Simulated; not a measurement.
Species: SiF₃, net charge 1, singlet state. 
Structure (B3LYP-D3(BJ)/def2-TZVP minimum search):
```
Si
F 1 1.5226
F 1 1.5226 2 120.00
F 1 1.5226 2 120.00 3 180.00
```
Charge +1, spin multiplicity 1.

Parts of the frozen-core correlation energy in STO-3G (hartree). Frozen orbitals: 8; correlated occupied orbitals by spin: 12 and 12; virtual: 4 and 4. Spin-orbit coupling is left out. No relativistic terms.

```csv
term,value
reference (HF),-579.51994
MP2 opposite-spin,-0.07991
MP2 same-spin,-0.02475
CCSD correlation,-0.11764
(T),-0.01339
FCI minus CCSD(T),-0.00159
T1 diagnostic,0.019
largest doubles amplitude,0.045
```
